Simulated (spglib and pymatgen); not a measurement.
Input:

```yaml
crystal:
  lattice:
    - [2.85127, 1.64618, 2.35421]
    - [-2.85127, 1.64618, 2.35421]
    - [0.00000, -3.29237, 2.35421]
  atoms:
    - { symbol: La, position: [0.04541, 0.04541, 0.04541] }
    - { symbol: W, position: [0.55081, 0.55081, 0.55081] }
    - { symbol: N, position: [0.08692, 0.59593, 0.59593] }
    - { symbol: N, position: [0.59593, 0.08692, 0.59593] }
    - { symbol: N, position: [0.59593, 0.59593, 0.08692] }
```

Task: What is the symmetry of this crystal? Give space group, standard cell and sites.

Result: Trigonal, point group 3m, Pearson symbol hR5; the primitive cell holds 5 atoms. Sites, in one of the equivalent choices of origin:

Space group R3m, hexagonal axes (No. 160); a = b = 5.7025 Å, c = 7.0626 Å, α = β = 90.00°, γ = 120.00°

```json
[
 {"atom": "La", "site": "3a", "symmetry": "3m", "x": "0.0000", "y": "0.0000", "z": "0.0454"},
 {"atom": "W", "site": "3a", "symmetry": "3m", "x": "0.0000", "y": "0.0000", "z": "0.5508"},
 {"atom": "N", "site": "9b", "symmetry": ".m", "x": "0.5030", "y": "0.0060", "z": "0.0929"}
]
```

The structure is the DFT-relaxed one (GGA, GGA+U or r2SCAN) of Materials Project entry mp-989601. Worked out with spglib and pymatgen to 0.01 Å.
